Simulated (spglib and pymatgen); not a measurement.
**Ba(FeS$_{2}$)$_{2}$ in I4/m**

Space group I4/m (No. 87); a = b = 7.651 Å, c = 5.086 Å, α = β = γ = 90.00°

```csv
atom,site,symmetry,x,y,z
Ba,2a,4/m..,0.0000,0.0000,0.0000
Fe,4d,-4..,0.0000,0.5000,0.2500
S,8h,m..,0.1933,0.3860,0.0000
```

Question: Expand the sites to the full conventional cell.

Answer: 14 atoms, in fractional coordinates:

```json
[
 {"atom": "Ba", "x": "0.0000", "y": "0.0000", "z": "0.0000"},
 {"atom": "Ba", "x": "0.5000", "y": "0.5000", "z": "0.5000"},
 {"atom": "Fe", "x": "0.0000", "y": "0.5000", "z": "0.2500"},
 {"atom": "Fe", "x": "0.0000", "y": "0.5000", "z": "0.7500"},
 {"atom": "Fe", "x": "0.5000", "y": "0.0000", "z": "0.2500"},
 {"atom": "Fe", "x": "0.5000", "y": "0.0000", "z": "0.7500"},
 {"atom": "S", "x": "0.1140", "y": "0.6933", "z": "0.5000"},
 {"atom": "S", "x": "0.1933", "y": "0.3860", "z": "0.0000"},
 {"atom": "S", "x": "0.3067", "y": "0.1140", "z": "0.5000"},
 {"atom": "S", "x": "0.3860", "y": "0.8067", "z": "0.0000"},
 {"atom": "S", "x": "0.6140", "y": "0.1933", "z": "0.0000"},
 {"atom": "S", "x": "0.6933", "y": "0.8860", "z": "0.5000"},
 {"atom": "S", "x": "0.8067", "y": "0.6140", "z": "0.0000"},
 {"atom": "S", "x": "0.8860", "y": "0.3067", "z": "0.5000"}
]
```

Structure: Materials Project mp-27660, relaxed with DFT. (spglib and pymatgen; tolerance 0.01 Å.)
